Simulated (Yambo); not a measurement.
Yambo run on K2HgO2 (space group I4/mmm, No. 139). The wavefunctions are PBEsol (Quantum ESPRESSO, PseudoDojo norm-conserving, 84 Ry, scalar-relativistic) ones on a 4×4×4 mesh (25 occupied bands); a = 7.5259 Å, b = 7.5259 Å, c = 7.5259 Å, α = 149.92°, β = 149.92°, γ = 43.06°.

Yambo input:

```
rim_cut
gw0
dyson
el_el_corr
HF_and_locXC
ppa
em1d
RandQpts= 1000000
RandGvec= 1 Ry
EXXRLvcs= 84 Ry
VXCRLvcs= 336 Ry
Chimod= "HARTREE"
% BndsRnXp
 5 | 72 |
%
NGsBlkXp= 5 Ry
% LongDrXp
 1.0 | 1.0 | 1.0 |
%
PPAPntXp= 27.2114 eV
% GbndRnge
 1 | 72 |
%
GTermKind= "BG"
DysSolver= "n"
ExtendOut
% QPkrange
 1 | 1 | 25 | 26 |
%
```

k points by index: 1 = Γ.

Table of the .qp output:

```
#    K-point    Band    Eo [eV]    E [eV]    E-Eo [eV]    Vxc [eV]    Vnlxc [eV]    Sc|Eo [eV]    Sc|E [eV]    dSc/dw|Eo [eV]    Re(Z)    Im(Z)
#
    1    25    0.000000    -0.777469    -0.777469    -19.49890    -25.09208    4.589051    4.815711    -7.931347    0.774307    -0.001554
    1    26    2.140196    3.390840    1.250644    -15.44363    -11.81723    -2.124354    -2.375748    -5.469489    0.832638    -0.001091
```
(The two width columns are left out.) Convergence of these settings isn't established.

Spin-orbit coupling is not included.

Geometry of the Materials Project entry, not relaxed at this level.
